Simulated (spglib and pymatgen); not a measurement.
## HoCoSi$_{2}$: one structure

```
CELL_PARAMETERS angstrom
      1.99435    -8.08907     0.00000
      1.99435     8.08907     0.00000
      0.00000     0.00000     3.93452
ATOMIC_POSITIONS crystal
  Ho 0.10839 0.89161 0.75000
  Ho 0.89161 0.10839 0.25000
  Co 0.32139 0.67861 0.75000
  Co 0.67861 0.32139 0.25000
  Si 0.25023 0.74977 0.25000
  Si 0.74977 0.25023 0.75000
  Si 0.54294 0.45706 0.25000
  Si 0.45706 0.54294 0.75000
```

**Question.** Compute the reciprocal basis b1, b2, b3 (a_i·b_j = 2π δ_ij).

**Answer.** rows in 1/Å:
```
 1.5753  -0.3884   0.0000
 1.5753   0.3884   0.0000
 0.0000   0.0000   1.5969
```

Zone volume 1.954 Å⁻³.

**Question.** Reduce the Γ-centred 9×9×8 Monkhorst–Pack mesh by symmetry and time reversal: how many points are left?

**Answer.** 125 of 648.

Structure: Materials Project mp-8743, relaxed with DFT. Worked out with spglib and pymatgen to 0.01 Å.
